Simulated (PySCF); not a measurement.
Gas-phase reaction: 3 ZrCl2(OH)2 + Cl2 ⇌ 2 ZrCl4.H2O + ZrO2 + H2O2

Energies from PySCF (xtb for GFN2), thermal terms from the rigid-rotor harmonic-oscillator model, ideal gas at 1 bar. † marks an energy on the PBE0/def2-TZVP geometry and frequencies; other levels use their own. MP2 and CCSD(T) freeze the core. All species are closed-shell singlets. B3LYP is the form with VWN-RPA correlation. Zr: scalar-relativistic def2 core potential, no spin-orbit coupling. Adducts (ZrCl4.H2O) have no counterpoise correction, and HF, PBE, BLYP, B3LYP and PBE0 lack dispersion. ZrCl2(OH)2, ZrCl4.H2O: computed as isolated molecules; such fragments, hydroxides, amides, oligomers or adducts are transient or little studied in the gas. MP2 isn't extrapolated to the basis-set limit. CCSD(T) isn't extrapolated to the basis-set limit. Warning, large T1 diagnostic: ZrO2 (CCSD(T)/def2-SVP†). Warning, point group unlike the PBE0 one: H2O2 (GFN2-xTB).

| level | ΔH°(298 K), kJ |
|---|---|
| B3LYP/def2-TZVP† | 674 |
| CCSD(T)/def2-SVP† | 635 |
| GFN2-xTB | 584 |
| HF/def2-TZVP† | ? |
| MP2/def2-SVP† | ? |
| MP2/def2-TZVPP† | 590 |
| PBE/def2-SVP | 596 |
| PBE/def2-TZVP† | ? |
| r2SCAN/def2-TZVP† | ? |
| LDA/def2-TZVP† | 632 |

Question: What belongs in the gaps?

Answer: 
- HF/def2-TZVP†, ΔH°(298 K), kJ: 804
- MP2/def2-SVP†, ΔH°(298 K), kJ: 595
- PBE/def2-TZVP†, ΔH°(298 K), kJ: 610
- r2SCAN/def2-TZVP†, ΔH°(298 K), kJ: 633
